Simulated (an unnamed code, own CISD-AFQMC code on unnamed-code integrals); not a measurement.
HBO, SMILES `B=O` (excited triplet) (charge 0, multiplicity 3). This triplet is an excited state, 5.04 eV above the relaxed singlet at the level composite: frozen-core CCSD(T) with HF/cc-pV5Z and the correlation energy extrapolated as X^-3 from cc-pVQZ and cc-pV5Z, plus phaseless AFQMC minus CCSD(T) in cc-pVTZ // B3LYP-D3(BJ)/def2-TZVP (unnamed code).

Cartesian coordinates (Å):
```xyz
3

B     -0.0640     0.5026     0.0000
O      1.0661    -0.2214     0.0000
H     -1.0021    -0.2812     0.0000
```
Charge 0, spin multiplicity 3.

Frozen-core correlation energies in cc-pVDZ at a geometry from B3LYP-D3(BJ)/def2-TZVP, on an HF energy of -100.04556 Ha (<S^2> = 2.01). Wave-function levels are from the unnamed code, the walk from an own CISD-AFQMC code on the unnamed code integrals (time step 0.005/Ha, trial state from CCSD amplitudes, largest double 0.05).

```tsv
level	correlation energy (mHa)
MP2	-200.4
CCSD	-227.1
CCSD(T)	-232.9
CCSDT(Q)	-234.9
```

What correlation energy does phaseless AFQMC give, and where does it lie among these levels?

-234.6 ± 0.4 mHa (one standard error). AFQMC minus each level: MP2 -34.2 mHa, CCSD -7.4 mHa, CCSD(T) -1.7 mHa, CCSDT(Q) +0.3 mHa.
